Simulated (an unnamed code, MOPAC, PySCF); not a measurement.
Complex: AsH3 (SMILES [AsH3]) (first 4 atoms) with C3H8 (SMILES CCC); geometry from B3LYP-D3(BJ)/def2-TZVP, rigid monomers moved along the line of their centres of mass till As1···C6 is 4.30 Å.
(charge 0, multiplicity 1):
```tsv
atom	x (Å)	y (Å)	z (Å)
As	-0.3378	-0.1415	-0.3731
H	0.0443	0.0141	-1.8420
H	0.7288	-1.2070	-0.1492
H	0.6085	0.9752	0.0512
C	0.6964	-0.8198	5.2241
C	0.2071	-0.2613	3.8907
C	-0.6380	0.9992	4.0508
H	1.2987	-1.7197	5.0857
H	1.3088	-0.0866	5.7550
H	-0.1444	-1.0773	5.8730
H	-0.3762	-1.0255	3.3684
H	1.0679	-0.0442	3.2512
H	-0.9856	1.3745	3.0867
H	-1.5183	0.8038	4.6681
H	-0.0666	1.7955	4.5342
```

Counterpoise-corrected where a basis set is named; no monomer relaxation. Rows marked so take none.

Correlated levels freeze the cores. Filled d and f shells under p-block atoms count as core. Rows in 3-21G, 6-31G*, STO-3G carry no dispersion term and start afresh at each structure (6-31G* with six Cartesian d functions); the Pople sets are all-electron and without relativity. MP2/6-31G* freezes PySCF's default core, which leaves 3d correlated. The state reached by PM6, PM7 isn't checked; PM7 holds dispersion and hydrogen-bond terms.

The values were computed with the unnamed code (Gaussian orbitals); MOPAC for PM6, PM7 (differences of heats of formation); PySCF for 3-21G rows, 6-31G* rows, STO-3G rows, the dispersion terms. Values without a source in brackets are computed.

Other levels give for the interaction energy: PBE/def2-TZVPPD -14.6; B3LYP/def2-TZVPPD 9.3; B3LYP-D3(BJ)/def2-TZVPPD -44.5; CCSD(T)/aug-cc-pVDZ -35.5 meV.

Problem. What do these common cheap choices give for the same quantity: PM6, PM7, HF/STO-3G (no counterpoise), HF/3-21G (no counterpoise), HF/6-31G* (no counterpoise), B3LYP/6-31G*, B3LYP/6-31G* (no counterpoise), MP2/6-31G* (no counterpoise)?

Solution. PM6 -6.6; PM7 -9.0; HF/STO-3G (no counterpoise) 0.7; HF/3-21G (no counterpoise) -10.0; HF/6-31G* (no counterpoise) 2.2; B3LYP/6-31G* 10.1; B3LYP/6-31G* (no counterpoise) 0.8; MP2/6-31G* (no counterpoise) -31.3 meV. They span -31.3 to 10.1 meV.

The unnamed code is a quantum-chemistry and plane-wave program.
